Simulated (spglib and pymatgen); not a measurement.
Space group I4₁/amd, origin choice 1 (No. 141); a = 4.6563 Å, b = 4.6563 Å, c = 6.0532 Å, α = 90.00°, β = 90.00°, γ = 90.00°

```tsv
atom	site	symmetry	x	y	z
Li	4b	-4m2	0.0000	0.0000	0.5000
Ag	4a	-4m2	0.0000	0.0000	0.0000
```

Problem. Do the factor-group analysis of the Γ-point phonons.

Solution. Point group 4/mmm, 4 atoms in the primitive cell, 12 modes. Γ = 2B1g + 2Eg + 2A2u + 2Eu. Acoustic: A2u + Eu. IR active: A2u + Eu. Raman active: 2B1g + 2Eg. Silent: none. (Labels as in phonopy's character tables, standard setting.)

Problem. Can this crystal be polar, piezoelectric or chiral, and how many independent tensor components has it?

Solution. 
```
Property                                                                               Result
------------------------  -------------------------------------------------------------------
Point group                                                                             4/mmm
Centre of inversion                                                                       yes
Chiral (Sohncke) group                                                                     no
Spontaneous polarisation                                                            forbidden
Dielectric tensor                                       2 independent; non-zero ε11, ε22, ε33
Piezoelectric tensor                                                                 all zero
Elastic tensor            6 independent; non-zero C11, C12, C13, C22, C23, C33, C44, C55, C66
```

(Cartesian frame: a along x, b in the xy plane; Voigt indices.)

Structure: Materials Project mp-1018026, relaxed with DFT. Worked out with spglib and pymatgen to 0.01 Å.
